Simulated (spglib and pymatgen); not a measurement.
Space group I4/mmm (No. 139); a = b = 4.562 Å, c = 15.808 Å, α = β = γ = 90.00°

| atom | site | symmetry | x | y | z |
|---|---|---|---|---|---|
| Ca | 4c | mmm. | 0.0000 | 0.5000 | 0.0000 |
| Ca | 4e | 4mm | 0.0000 | 0.0000 | 0.3208 |
| As | 4e | 4mm | 0.0000 | 0.0000 | 0.1343 |

**Question.** Compute the powder pattern for Cu Kα radiation (λ = 1.54184 Å).

**Answer.** Simulated powder pattern, Cu Kα, λ = 1.54184 Å (kinematic, ideal powder, no thermal factors, no anomalous dispersion; the 30 strongest lines at most, above 1 %, up to 2θ = 90°):

```tsv
2θ (°)	I/Imax (%)	hkl
20.26	29	(101)
22.50	8.9	(004)
25.83	7.0	(103)
27.65	38	(110)
29.92	64	(112)
34.03	21	(006)
34.52	35	(105)
35.94	100	(114)
39.50	62	(200)
44.78	18	(107)
44.79	7.6	(211)
45.94	5.7	(204)
53.11	21	(206)
53.45	19	(215)
56.11	4.3	(109)
57.10	20	(220)
61.22	14	(217)
62.15	6.6	(208)
64.60	6.7	(310)
65.79	5.3	(1 1 10)
65.80	11	(312)
68.17	9.3	(226)
68.45	12	(1 0 11)
68.46	4.2	(305)
69.34	27	(314)
75.35	5.5	(307)+(321)
82.02	15	(2 1 11)+(1 0 13)
82.03	5.0	(325)
85.05	6.0	(400)
88.59	6.3	(327)+(411)
```

Coordinates from mp-10106 of the Materials Project (computed, not measured). (spglib and pymatgen; tolerance 0.01 Å.)
